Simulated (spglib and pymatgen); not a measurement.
# Ho2Ga8Co structure problem

```
Ho2Ga8Co
1.0
    4.17771     0.00000     0.00000
    0.00000     4.17771     0.00000
    0.00000     0.00000    10.99857
Ho Ga Co
2 8 1
Direct
  0.00000   0.00000   0.69449
  0.00000   0.00000   0.30551
  0.50000   0.00000   0.50000
  0.00000   0.50000   0.50000
  0.50000   0.00000   0.88437
  0.50000   0.00000   0.11563
  0.00000   0.50000   0.88437
  0.00000   0.50000   0.11563
  0.50000   0.50000   0.30577
  0.50000   0.50000   0.69423
  0.00000   0.00000   0.00000
```

**Question.** Compute the reciprocal basis b1, b2, b3 (a_i·b_j = 2π δ_ij).

**Answer.** rows in 1/Å:
```
1.5040  0.0000  0.0000
0.0000  1.5040  0.0000
0.0000  0.0000  0.5713
```

Zone volume 1.292 Å⁻³.

**Question.** How many irreducible k-points remain of a Γ-centred 12×12×4 mesh, with time reversal?

**Answer.** 84 of 576.

The structure is the DFT-relaxed one (GGA, GGA+U or r2SCAN) of Materials Project entry mp-4513. Analysis: spglib and pymatgen, 0.01 Å.
